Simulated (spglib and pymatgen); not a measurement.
**Lu₃In in Pm-3m**

Space group Pm-3m (No. 221); a = 4.7172 Å, b = 4.7172 Å, c = 4.7172 Å, α = 90.00°, β = 90.00°, γ = 90.00°

```
atom  site  symmetry       x       y       z
----  ----  --------  ------  ------  ------
Lu      3c    4/mm.m  0.0000  0.5000  0.5000
In      1a      m-3m  0.0000  0.0000  0.0000
```

Problem. Generate every atomic position in the conventional cell.

Solution. 4 atoms, in fractional coordinates:

```
atom       x       y       z
----  ------  ------  ------
Lu    0.0000  0.5000  0.5000
Lu    0.5000  0.0000  0.5000
Lu    0.5000  0.5000  0.0000
In    0.0000  0.0000  0.0000
```

Structure: Materials Project mp-976949, relaxed with DFT. Analysis: spglib and pymatgen, 0.01 Å.
